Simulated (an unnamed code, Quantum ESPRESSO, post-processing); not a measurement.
# Ga2O2, 1 layer in an electric field, part 2 of 2

Wanted: polarisability and gap of Ga2O2, 1 layer against a perpendicular field.

Quantum ESPRESSO 7.5; plane-wave DFT, PBE, GBRV ultrasoft pseudopotentials; geometry and cross-check by the unnamed code with PAW datasets.

So far. Step 13 (Bands along a path: field 0.4 V/Å): Along this path the valence top lies at K and the conduction bottom at Γ. Step 14 (Density by pp.x): The density integrates to 50.000 electrons, as the 50 of the input ask.

## (15) Density by pp.x

f2.rho.in reads:

```
&inputpp
  prefix = 'f2'
  outdir = './out'
  filplot = 'f2.rho.dat'
  plot_num = 0
/
```

Started as:

```sh
$ OMP_NUM_THREADS=1 mpirun -n 4 pp.x -in f2.rho.in > f2.rho.out
```

Hardware: 4 MPI ranks of Intel Xeon Platinum 8488C (Sapphire Rapids), shared host.

## (16) Charge moved by a field of 0.2 V/Å

Numbers from this step:

| Item | Value |
| --- | --- |
| largest charge moved across a plane | 0.001064 e/Å² |
| dipole step | -0.9833 eV |

The planar mean oscillates, so the rows of the table below give means over windows of 0.5 Å about each position, cut where the curve ends. Its maxima inside the range that stand out by 2 % of the span (Å: e/Å³): 7.85: 7.5e-4, 8.79: 4.4e-4, 10.08: 2.5e-4, 11.84: 2.0e-4, 12.66: -2.0e-4. Its minima: 8.44: 2.0e-4, 9.26: -2.1e-4, 11.02: -2.5e-4, 12.31: -4.4e-4, 13.25: -7.5e-4.

Table of planar mean by z; means over each step:

z (Å), planar mean (e/Å³) and a bar from the least value:
```
      3.5    0.00000 ###############
      4.0    0.00000 ###############
      4.5    0.00000 ###############
      5.0    0.00000 ###############
      5.5    0.00001 ###############
      6.0    0.00003 ###############
      6.5    0.00008 #################
      7.0    0.00023 ####################
      7.5    0.00054 ############################
      8.0    0.00064 ##############################
      8.5    0.00031 ######################
      9.0    0.00012 #################
      9.5   -0.00008 #############
     10.0    0.00019 ###################
     10.5    0.00003 ###############
     11.0   -0.00020 ##########
     11.5    0.00003 ###############
     12.0   -0.00001 ##############
     12.5   -0.00032 #######
     13.0   -0.00057 #
     13.5   -0.00060 
     14.0   -0.00027 ########
     14.5   -0.00010 ############
     15.0   -0.00003 ##############
     15.5   -0.00001 ##############
     16.0    0.00000 ###############
     16.5    0.00000 ###############
     17.0    0.00000 ###############
     17.5    0.00000 ###############
```

The running integral, electrons below z oscillates, so the rows of the table below give means over windows of 0.5 Å about each position, cut where the curve ends. Its maxima inside the range that stand out by 2 % of the span (Å: e/Å²): 9.03: 0.00100, 10.43: 0.00106, 11.96: 0.00100. Its minima: 9.61: 9.3e-4, 11.37: 9.3e-4.

Table of running integral, electrons below z by z; means over each step:

z (Å), running integral, electrons below z (e/Å²) and a bar:
```
      4.0    0.00000 
      4.5    0.00000 
      5.0    0.00000 
      5.5    0.00000 
      6.0    0.00001 
      6.5    0.00004 #
      7.0    0.00012 ####
      7.5    0.00033 #########
      8.0    0.00066 ###################
      8.5    0.00085 ########################
      9.0    0.00098 ############################
      9.5    0.00094 ###########################
     10.0    0.00099 ############################
     10.5    0.00106 ##############################
     11.0    0.00098 ############################
     11.5    0.00094 ###########################
     12.0    0.00098 ############################
     12.5    0.00085 ########################
     13.0    0.00064 ##################
     13.5    0.00031 #########
     14.0    0.00011 ###
     14.5    0.00004 #
     15.0    0.00001 
     15.5    0.00000 
     16.0    0.00000 
     16.5    0.00000 
     17.0    0.00000
```

## (17) Polarisability from the dipole between 0 and 0.1 V/A

This step gave:

- change of slope in the vacuum: 0.10000 eV/Å
- polarisability a cell: 3.253 Å³
- sheet polarisability 4πα/A: 4.916 Å

The change of the potential energy, second field less first by z:

```
z (Å)  change of the potential energy, second field less first (eV)
  0.0                                                        -0.404
  0.5                                                        -0.759
  1.0                                                        -0.709
  1.5                                                        -0.659
  2.0                                                        -0.609
  2.5                                                        -0.559
  3.0                                                        -0.509
  3.5                                                        -0.459
  4.0                                                        -0.409
  4.5                                                        -0.359
  5.0                                                        -0.309
  5.5                                                        -0.259
  6.0                                                        -0.209
  6.5                                                        -0.160
  7.0                                                        -0.113
  7.5                                                       -0.0710
  8.0                                                       -0.0414
  8.5                                                       -0.0254
  9.0                                                       -0.0169
  9.5                                                       -0.0110
 10.0                                                      -0.00374
 10.5                                                       -1.9e-4
 11.0                                                       0.00266
 11.5                                                       0.00956
 12.0                                                        0.0160
 12.5                                                        0.0232
 13.0                                                        0.0375
 13.5                                                        0.0643
 14.0                                                         0.105
 14.5                                                         0.151
 15.0                                                         0.200
 15.5                                                         0.250
 16.0                                                         0.300
 16.5                                                         0.350
 17.0                                                         0.400
 17.5                                                         0.450
 18.0                                                         0.500
 18.5                                                         0.550
 19.0                                                         0.600
 19.5                                                         0.650
 20.0                                                         0.700
 20.5                                                         0.670
```

## (18) Dipole against field

The dipole along the normal, dipole moment by applied field:

```
applied field (V/Å)  dipole along the normal, dipole moment (e·Å)
              0.000                                             0
              0.100                                        0.0226
              0.200                                        0.0452
              0.400                                        0.0904
```

## (19) The same in the unnamed code: field 0.1 V/Å

A second code with its own PAW datasets, on the same atoms.

Level of this step: plane-wave DFT, PBE, unnamed-code PAW (unnamed code).

input.yaml reads:

```yaml
crystal:
  lattice:
    - [3.0985441703, 0.0, 0.0]
    - [-1.5492720851, 2.6834179662, 0.0]
    - [0.0, 0.0, 21.0998328591]
  atoms:
    - { symbol: O, position: [0.3333333333, 0.6666666667, 0.4059021837] }
    - { symbol: Ga, position: [0.0, 0.0, 0.4406532831] }
    - { symbol: Ga, position: [0.0, 0.0, 0.5593463222] }
    - { symbol: O, position: [0.3333333333, 0.6666666667, 0.594098211] }
kpoints:
  mp_grid: { grid: [12, 12, 1] }
hamiltonian:
  xc: pbe
scf:
  occupations: { method: fermi_dirac, width: 0.054 }
  convergence: { dr2_threshold: 1.0e-09 }
efield:
  axis: 3
  dipole_correction: true
  ramp_position: 0.97
  ramp_width: 0.04
  amplitude: 0.1
output:
  write_potential: true
  write_density: true
  volumetric_format: npy
```

Started as:

```sh
$ dft run input.yaml --threads 4 --pin off --max-ram 8192MiB --backend cpu --events-out ev --progress --plain --runs-dir out
```

Wall time 2.1 s (4 threads); peak memory 0.48 GiB.

Numbers from this step:

| Quantity | Value |
| --- | --- |
| free energy | -8701.6941 eV |
| Fermi energy | -1.743 eV |
| gap by band count | 1.610 eV |
| dipole along the normal | 0.02261 e·Å |

At 0.1 V/Å the unnamed code's dipole is 0.0226 e Å against 0.0226 from pw.x.

## (20) The same in the unnamed code: field -0.1 V/Å

input.yaml is the input of step 19 with these lines changed:

```diff
@@ -22,3 +22,3 @@
   ramp_width: 0.04
-  amplitude: 0.1
+  amplitude: -0.1
 output:
```

It took 2.1 s on 4 threads; peak memory 0.48 GiB.

Read from the output:

```
Fermi energy            : -1.776 eV
dipole along the normal : -0.02263 e·Å
```

## (21) Dipole against field, the unnamed code

Dipole along the normal, dipole moment against applied field:

```
applied field (V/Å)  dipole along the normal, dipole moment (e·Å)
            -0.1000                                       -0.0226
             0.0000                                       -5.6e-6
             0.1000                                        0.0226
```

## (22) Ground state, with nosym = True

A sensitivity test on the input.

Level of this step: plane-wave DFT, PBE, GBRV ultrasoft pseudopotentials (Quantum ESPRESSO 7.5).

f1.w0.in reads:

```
&control
  prefix = 'f1.w0'
  outdir = './out'
  pseudo_dir = './pseudo'
  calculation = 'scf'
  tprnfor = .true.
  tefield = .true.
  dipfield = .true.
/
&system
  ibrav = 0
  nat = 4
  ntyp = 2
  ecutwfc = 40
  ecutrho = 200
  occupations = 'smearing'
  smearing = 'fd'
  degauss = 0.004
  edir = 3
  emaxpos = 0.97
  eopreg = 0.04
  eamp = 0.00194469
  nosym = .true.
/
&electrons
  conv_thr = 1e-09
  mixing_beta = 0.4
  electron_maxstep = 120
  mixing_mode = 'plain'
/
ATOMIC_SPECIES
  O   15.9990  o_pbe_v1.2.uspp.F.UPF
  Ga  69.7230  ga_pbe_v1.4.uspp.F.UPF
CELL_PARAMETERS angstrom
  3.09854417029834 -0.00000000000000 -0.00000000000000
  -1.54927208514917 2.68341796622654 -0.00000000000000
  -0.00000000000000 -0.00000000000000 21.09983285910000
ATOMIC_POSITIONS crystal
  O   0.333333333333 0.666666666667 0.405902183692
  Ga  0.000000000000 -0.000000000000 0.440653283074
  Ga  -0.000000000000 -0.000000000000 0.559346322207
  O   0.333333333333 0.666666666667 0.594098211026
K_POINTS automatic
  12 12 1 0 0 0
```

Started as:

```sh
$ OMP_NUM_THREADS=1 mpirun -n 4 pw.x -nk 4 -in f1.w0.in > f1.w0.out
```

Beside the run it was changed from:

```
                     quantity   this run  unchanged run  difference
dipole along the normal (e·Å)    0.02259        0.02259           0
             free energy (eV)  -12182.67      -12182.67           0
               SCF iterations         12              8
```

The free energy moves by +0 meV an atom.

This run starts from superposed atoms, the unchanged one from a saved density, so their iteration counts don't compare.

The physical values in this table stay within 0.05 %.

## (23) The arithmetic

α = Δp/E = (0.02259 − (0.00000)) e Å / 0.1 V/Å = 0.2259 e Å²/V; times e/(4πε₀) = 14.40 V Å this is 3.253 Å³. With A = 8.315 Å², 4πα/A = 4.916 Å.

## (24) Results

```json
{"polarisability along the normal, a cell": "3.25 Å³", "sheet polarisability 4πα/A": "4.92 Å", "dipole without a field": "0 e·Å", "Kohn-Sham ionisation potential, upper face": "6.94 eV", "gap along the path at 0 V/Å": "1.61 eV", "gap along the path at 0.2 V/Å": "1.61 eV", "gap along the path at 0.4 V/Å": "1.60 eV"}
```

What this shows: The sheet answers a field with a polarisability of 3.25 Å³ a cell, or 4πα/A = 4.92 Å (PBE, GBRV ultrasoft). In pw.x the dipole follows the field linearly over the range tried. A perfect conductor 4.92 Å thick would screen alike; the outer atoms lie 3.97 Å apart. At 0.1 V/Å the sheet takes 0.492 eV off the potential drop. At 0.2 V/Å the gap along the path is unchanged within 0.01 eV. Quantum ESPRESSO and the unnamed code give 3.253 and 3.258 Å³ for the polarisability (pw.x from 0 and 0.1 V/Å, the unnamed code from ±0.1 V/Å), which agree. The ions stay at their zero-field places, so this is the electrons' response alone. Semilocal gaps are too small, and in strong fields empty levels can belong to the vacuum. Spin-orbit coupling is left out; depending on the atoms that carry the levels of interest, it can split and shift them by some tens of meV.

[Logs are printed without paths, hosts, clocks, repeated set-up lines and the standing remarks that a program may print on its own settings, such as how far it seeks lower states.]

[Hosts, paths, dates, database ids (printed as entryN), source tags and the programs' standing remarks are cut or masked in the printed files.]

[Maps of the electrostatic potential energy from the unnamed code leave out the sawtooth potential of an applied field or a dipole correction, so their vacuum need not be flat; planar profiles and work functions include it.]
